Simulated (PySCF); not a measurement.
A run for PySCF: D3(BJ) and D4 dispersion corrections on CH6BFSi (SMILES CB(F)[SiH3]), a point of a torsion scan.

```python
from pyscf import gto
from pyscf.dispersion import dftd3, dftd4

mol = gto.M(
    atom='''
    C     1.56714847    0.20240229   -0.15729166
    B     0.24402809   -0.31418505    0.53617571
    F     0.42502261   -1.03123614    1.63970076
    Si   -1.60039338   -0.01637038   -0.12349386
    H     2.12979887   -0.64607453   -0.55027292
    H     2.22848116    0.68256022    0.56411050
    H     1.39995618    0.89356152   -0.97858336
    H    -2.64442830   -0.21582302    0.88841843
    H    -1.93413637   -0.91950312   -1.23550628
    H    -1.79503893    1.34264548   -0.64902088
    ''',
    basis='def2-svp',
    charge=0, spin=0, verbose=0, max_memory=1800)
d3, d4 = {}, {}
for xc in ['hf', 'pbe', 'blyp', 'revpbe', 'tpss', 'r2scan', 'b3lyp', 'pbe0', 'bhlyp', 'camb3lyp', 'b2plyp']:
    d3[xc] = float(dftd3.DFTD3Dispersion(mol, xc=xc, version='d3bj', atm=False).get_dispersion()['energy'])
    print(f'D3(BJ) {xc:10s} {d3[xc]:14.8f} Eh')
for xc in ['hf', 'pbe', 'blyp', 'revpbe', 'tpss', 'r2scan', 'b3lyp', 'pbe0', 'bhlyp', 'camb3lyp', 'b2plyp']:
    d4[xc] = float(dftd4.DFTD4Dispersion(mol, xc={'camb3lyp': 'cam-b3lyp'}.get(xc, xc), atm=True).get_dispersion()['energy'])
    print(f'D4     {xc:10s} {d4[xc]:14.8f} Eh')
```

It printed:

```
D3(BJ) hf            -0.04972864 Eh
D3(BJ) pbe           -0.00614848 Eh
D3(BJ) blyp          -0.01324754 Eh
D3(BJ) revpbe        -0.01539435 Eh
D3(BJ) tpss          -0.00780605 Eh
D3(BJ) r2scan        -0.00173363 Eh
D3(BJ) b3lyp         -0.01086434 Eh
D3(BJ) pbe0          -0.00538062 Eh
D3(BJ) bhlyp         -0.00865055 Eh
D3(BJ) camb3lyp      -0.00495806 Eh
D3(BJ) b2plyp        -0.00513657 Eh
D4     hf            -0.02131785 Eh
D4     pbe           -0.00594194 Eh
D4     blyp          -0.01314047 Eh
D4     revpbe        -0.01861183 Eh
D4     tpss          -0.00802383 Eh
D4     r2scan        -0.00146623 Eh
D4     b3lyp         -0.00956895 Eh
D4     pbe0          -0.00500827 Eh
D4     bhlyp         -0.00718128 Eh
D4     camb3lyp      -0.00506409 Eh
D4     b2plyp        -0.00414500 Eh
```

The run finished.

Cost: around 0.03 core-seconds (rough).
